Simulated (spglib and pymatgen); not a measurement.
Hf6Al2Co in P-62m

Space group P-62m (No. 189); a = 7.8102 Å, b = 7.8102 Å, c = 3.2842 Å, α = 90.00°, β = 90.00°, γ = 120.00°

```json
[
 {"atom": "Hf", "site": "3g", "symmetry": "m2m", "x": "0.6025", "y": "0.6025", "z": "0.5000"},
 {"atom": "Hf", "site": "3f", "symmetry": "m2m", "x": "0.2497", "y": "0.2497", "z": "0.0000"},
 {"atom": "Al", "site": "2c", "symmetry": "-6..", "x": "0.3333", "y": "0.6667", "z": "0.0000"},
 {"atom": "Co", "site": "1b", "symmetry": "-62m", "x": "0.0000", "y": "0.0000", "z": "0.5000"}
]
```

All Hf atoms are moved by 0.15 Å along [010], the rest is kept.

Problem. Give the symmetry of the changed crystal and its independent sites.

Solution. Orthorhombic, point group mm2 (order 4, from 12), Pearson symbol oS18. Geometry alone; nothing is said of energy. Sites in one of the equivalent settings:

Space group Amm2 (No. 38); a = 3.2842 Å, b = 13.5277 Å, c = 7.8102 Å, α = 90.00°, β = 90.00°, γ = 90.00°

| atom | site | symmetry | x | y | z |
|---|---|---|---|---|---|
| Hf | 4e | m.. | 0.5000 | 0.3012 | 0.3204 |
| Hf | 2b | mm2 | 0.5000 | 0.5000 | 0.9168 |
| Hf | 4d | m.. | 0.0000 | 0.1249 | 0.1441 |
| Hf | 2a | mm2 | 0.0000 | 0.0000 | 0.7695 |
| Al | 4d | m.. | 0.0000 | 0.3333 | 0.0000 |
| Co | 2b | mm2 | 0.5000 | 0.5000 | 0.5000 |

The structure is the DFT-relaxed one (GGA, GGA+U or r2SCAN) of Materials Project entry mp-1224408. Analysis: spglib and pymatgen, 0.01 Å.
